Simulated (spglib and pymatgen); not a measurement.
Space group P2₁ (No. 4); a = 5.187 Å, b = 8.465 Å, c = 5.227 Å, α = γ = 90.00°, β = 119.22°

| atom | site | symmetry | x | y | z |
|---|---|---|---|---|---|
| Si | 2a | 1 | 0.3776 | 0.4388 | 0.6476 |
| Si | 2a | 1 | 0.2891 | 0.0636 | 0.6857 |
| O | 2a | 1 | 0.0614 | 0.5266 | 0.4709 |
| O | 2a | 1 | 0.4408 | 0.0122 | 0.0264 |
| O | 2a | 1 | 0.5637 | 0.4651 | 0.4762 |
| O | 2a | 1 | 0.3335 | 0.2511 | 0.6660 |

Problem. List all atoms of the conventional cell.

Solution. 12 atoms, in fractional coordinates:

```
atom       x       y       z
----  ------  ------  ------
Si    0.3776  0.4388  0.6476
Si    0.6224  0.9388  0.3524
Si    0.2891  0.0636  0.6857
Si    0.7109  0.5636  0.3143
O     0.0614  0.5266  0.4709
O     0.9386  0.0266  0.5291
O     0.4408  0.0122  0.0264
O     0.5592  0.5122  0.9736
O     0.4363  0.9651  0.5238
O     0.5637  0.4651  0.4762
O     0.3335  0.2511  0.6660
O     0.6665  0.7511  0.3340
```

Coordinates from mp-555891 of the Materials Project (computed, not measured). By spglib and pymatgen, symprec 0.01 Å.
